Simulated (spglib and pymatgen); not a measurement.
**RbEuS₂: a form to analyse**

```cif
data_Eu3Rb3S6
_chemical_formula_sum 'Rb3 Eu3 S6'
_space_group_name_H-M_alt 'R-3m :H'
_space_group_IT_number 166
_space_group_name_Hall '-R 3 2"'
_cell_length_a 4.23099
_cell_length_b 4.23099
_cell_length_c 22.71120
_cell_angle_alpha 90.000
_cell_angle_beta 90.000
_cell_angle_gamma 120.000
loop_
_atom_site_label
_atom_site_type_symbol
_atom_site_symmetry_multiplicity
_atom_site_Wyckoff_symbol
_atom_site_fract_x
_atom_site_fract_y
_atom_site_fract_z
_atom_site_occupancy
Rb1 Rb 3 a 0.00000 0.00000 0.00000 1
Eu1 Eu 3 b 0.00000 0.00000 0.50000 1
S1 S 6 c 0.00000 0.00000 0.23140 1
```

**Question.** List the strongest reflections for Cu Kα1 radiation (λ = 1.54056 Å).

**Answer.** Simulated powder pattern, Cu Kα1, λ = 1.54056 Å (kinematic, ideal powder, no thermal factors, no anomalous dispersion; the 30 strongest lines at most, above 1 %, up to 2θ = 90°):

```tsv
2θ (°)	I/Imax (%)	hkl
11.68	24	(0003)
23.48	21	(0006)
24.59	5.3	(1 0 -1 1)
25.52	45	(0 1 -1 2)
28.98	100	(1 0 -1 4)
36.98	7.5	(1 0 -1 7)
40.15	36	(0 1 -1 8)
42.71	35	(1 1 -2 0)
44.43	5.5	(1 1 -2 3)
47.04	13	(1 0 -1 10)
48.03	5.7	(0 0 0 12)
49.31	19	(1 1 -2 6)
50.41	7.6	(2 0 -2 2)
50.71	3.8	(0 1 -1 11)
52.44	18	(0 2 -2 4)
57.74	2.0	(0 2 -2 7)
60.05	11	(2 0 -2 8)
62.57	7.2	(0 1 -1 14)
65.39	5.0	(0 2 -2 10)
66.20	13	(1 1 -2 12)
68.15	6.1	(1 2 -3 2)
69.85	15	(2 1 -3 4)
71.18	4.1	(1 0 -1 16)
76.46	10	(1 2 -3 8)
77.46	2.2	(1 1 -2 15)
78.20	5.8	(3 0 -3 0)
78.72	3.8	(2 0 -2 14)
81.30	5.4	(2 1 -3 10)
83.01	4.1	(3 0 -3 6)+(0 3 -3 6)
86.70	2.5	(0 2 -2 16)
```

The structure is the DFT-relaxed one (GGA, GGA+U or r2SCAN) of Materials Project entry mp-20584. Analysis: spglib and pymatgen, 0.01 Å.
